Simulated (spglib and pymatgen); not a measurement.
Space group P2/m (No. 10); a = 5.9347 Å, b = 3.4885 Å, c = 6.5416 Å, α = γ = 90.00°, β = 91.47°

```
atom  site  symmetry       x       y       z
----  ----  --------  ------  ------  ------
Ti      1h       2/m  0.5000  0.5000  0.5000
Cr      1c       2/m  0.0000  0.0000  0.5000
Ag      1a       2/m  0.0000  0.0000  0.0000
S       2m         m  0.3293  0.0000  0.2861
S       2n         m  0.1674  0.5000  0.7111
```

### Question
Which reflections appear in the electron diffraction pattern down [112]?

### Answer
one of each Friedel pair, out to 1.00 1/Å (kinematic intensities, thin crystal, no double diffraction; above 0.5 % of the strongest):

| hkl | g (1/Å) | d (Å) | I (%) |
|---|---|---|---|
| 1 -1 0 | 0.333 | 3.007 | 40 |
| 1 1 -1 | 0.364 | 2.746 | 74 |
| 2 0 -1 | 0.367 | 2.728 | 84 |
| 0 2 -1 | 0.593 | 1.685 | 4.9 |
| 3 -1 -1 | 0.598 | 1.673 | 6.1 |
| 3 1 -2 | 0.651 | 1.537 | 3.4 |
| 2 -2 0 | 0.665 | 1.504 | 14 |
| 2 2 -2 | 0.728 | 1.373 | 100 |
| 4 0 -2 | 0.733 | 1.364 | 34 |
| 1 -3 1 | 0.890 | 1.123 | 8.7 |
| 4 -2 -1 | 0.895 | 1.117 | 8.9 |
| 1 3 -2 | 0.927 | 1.079 | 21 |
| 5 -1 -2 | 0.934 | 1.070 | 52 |
| 4 2 -3 | 0.989 | 1.011 | 10 |
| 3 -3 0 | 0.998 | 1.002 | 48 |

Structure: Materials Project mp-1216979, relaxed with DFT. Worked out with spglib and pymatgen to 0.01 Å.
